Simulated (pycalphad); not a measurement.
Source of the numbers: pycalphad with the COST 507 light-alloy database (1999); pressure 1 atm. The database dates from 1999; later assessments differ in places, in temperatures and in the compounds included. Phase fractions are per mole of atoms.

Task: Give the equilibrium state of Sn-58.16Zr (wt.%) at 2000 K.

Result: SN3ZR5, fraction 0.881, with 56.2 Zr wt.%; liquid, fraction 0.119, with 73.7 Zr wt.%.

Task: Give the equilibrium state of Sn-58.16Zr (wt.%) at 1300 K.

Result: 
```
T = 1300.00 K, P = 101325 Pa, N = 1 mol of atoms
G = -165761 J/mol, H = -51547 J/mol, S = 87.86 J/(mol K)  (SER reference)
chemical potentials (J/mol): Sn -314134, Zr -83741
phase             fraction      x(Sn)      x(Zr)
SN3ZR5              0.8914     0.3750     0.6250
SNZR4               0.1086     0.2000     0.8000
```

Database names, with the compositions (at.%) that they take in these runs: SN3ZR5: Zr 62 Sn 38; SNZR4: Zr 80 Sn 20.
